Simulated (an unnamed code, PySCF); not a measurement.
H5Si2, SMILES [SiH2-][SiH3], charge -1. Atoms are numbered in the order given.

```xyz
7

Si    -1.0076     0.0823     0.0000
Si     1.3586     0.2004     0.0000
H     -1.6515     0.7884     1.1796
H     -1.6515     0.7884    -1.1796
H     -1.7415    -1.2508     0.0000
H      1.4656    -0.8459     1.1321
H      1.4656    -0.8459    -1.1321
```
Charge -1, spin multiplicity 1.

Coordinates come from a PBE0-D3(BJ)/def2-SVPD optimisation.

Two levels are set side by side: PBE-D3(BJ)/def2-SVPD (unnamed code) and PBE0-D3(BJ)/def2-SVPD (unnamed code). Each level has its own optimised geometry; the coordinates shown are those of the second. Frequencies come from the Hessian of PySCF at each geometry. Differences are taken from unrounded values.

```tsv
quantity	PBE0-D3(BJ)	PBE-D3(BJ)	PBE-D3(BJ) minus PBE0-D3(BJ)
mean bond length (Å)	1.670	1.681	0.012
bond Si1–Si2 (Å)	2.369	2.381	0.012
bond Si1–H3 (Å)	1.518	1.529	0.011
bond Si1–H4 (Å)	1.518	1.529	0.011
bond Si1–H5 (Å)	1.522	1.534	0.012
bond Si2–H6 (Å)	1.545	1.558	0.013
bond Si2–H7 (Å)	1.545	1.558	0.013
highest harmonic wavenumber (cm⁻¹)	2091	2016	-74
mean harmonic wavenumber (cm⁻¹)	1103	1064	-40
zero-point energy (kcal/mol)	23.65	22.81	-0.85
```

GGA bonds tend to be longer and softer than those of functionals with exact exchange. Differences between two approximate levels are no errors against the true value.
